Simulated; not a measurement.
Band structure of MgGa (P4/mmm, 2 atoms in the cell).

```
CELL_PARAMETERS angstrom
      3.03055     0.00000     0.00000
      0.00000     3.03055     0.00000
      0.00000     0.00000     3.98797
ATOMIC_POSITIONS crystal
  Mg 0.50000 0.50000 0.50000
  Ga 0.00000 0.00000 0.00000
```

Method of the run: PBEsol, PAW files made with PBE (plane waves).

Settings: kpoints.mp_grid.grid = 7 7 6; hamiltonian.xc = pbesol; hamiltonian.pseudopotentials = {kind: paw} (the program's default PAW files); scf.occupations.method = fermi_dirac; scf.occupations.width = 0.05 eV; kpoints.band_path.npoints = 8.

The starting cell comes from a database of computed structures (which also holds hypothetical and non-ambient phases and stackings), without a prior relaxation at this level.

Levels in eV from the Fermi level, bands 8 to 15:
```tsv
point	8	9	10	11	12	13	14	15
Γ	-14.59	-14.55	-9.87	-0.81	1.03	5.54	5.54	6.89
X	-14.58	-14.56	-6.47	-4.78	2.04	4.41	4.90	5.29
M	-14.58	-14.46	-3.03	-1.88	-1.88	1.36	5.26	7.54
Z	-14.60	-14.55	-8.40	-6.10	6.60	6.60	8.37	9.89
R	-14.59	-14.53	-5.15	-3.33	-2.85	-0.72	9.47	12.36
A	-14.55	-14.46	-1.59	-0.55	-0.55	0.44	1.99	1.99
```

Bands cross the Fermi level along this path, so the cell is metallic at this level.

Keys are those of the program.
